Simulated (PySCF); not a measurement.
Gas-phase reaction: 3 H₃SiNH₂ + 2 Si₂H₅ = 3 HSiNH₂ + 4 SiH₄

Energies from PySCF (xtb for GFN2), thermal terms from the rigid-rotor harmonic-oscillator model, ideal gas at 1 bar. † marks an energy on the PBE0/def2-TZVP geometry and frequencies; other levels use their own. MP2 freezes the core. 6-31G* has spherical d functions here. Open shells (unrestricted): Si₂H₅ (multiplicity 2); the rest are closed-shell singlets. GFN2 has no spin-polarisation term. H₃SiNH₂, Si₂H₅, HSiNH₂: computed as isolated molecules; such fragments, hydroxides, amides, oligomers or adducts are transient or little studied in the gas. MP2 isn't extrapolated to the basis-set limit; its ΔH°(298 K) is 132.6 kJ in def2-SVP and 163.2 kJ in def2-TZVPP. The harmonic model lacks anharmonicity and excited electronic states, which grow with temperature; levels with a mode under 35 cm⁻¹ are left out. Internal rotation in H₃SiNH₂, Si₂H₅, HSiNH₂ is treated as a harmonic vibration of one conformer, which makes the entropy rough.

| level | ΔE electronic, kJ | ΔH°(298 K), kJ | ΔS°(298 K), J/K | ΔG°(1800 K), kJ |
|---|---|---|---|---|
| BLYP/def2-TZVP† | 82 | 74 | 178 | -187 |
| GFN2-xTB | 169 | 155 | 194 | -145 |
| HF/6-31G* | 182 | 173 | 183 | -101 |
| HF/def2-TZVP† | 201 | 192 | 178 | -69 |
| M06-2X/def2-TZVP† | 153 | 144 | 178 | -117 |
| MP2/def2-TZVPP† | 172 | 163 | 178 | -98 |
| PBE/def2-TZVP† | 162 | 153 | 178 | -108 |
| PBE0/def2-TZVP | 196 | 187 | 178 | -74 |
| LDA/def2-TZVP† | 194 | 185 | 178 | -75 |
ΔH° is lowest at BLYP/def2-TZVP† and highest at HF/def2-TZVP†. No reference value is set beside these.
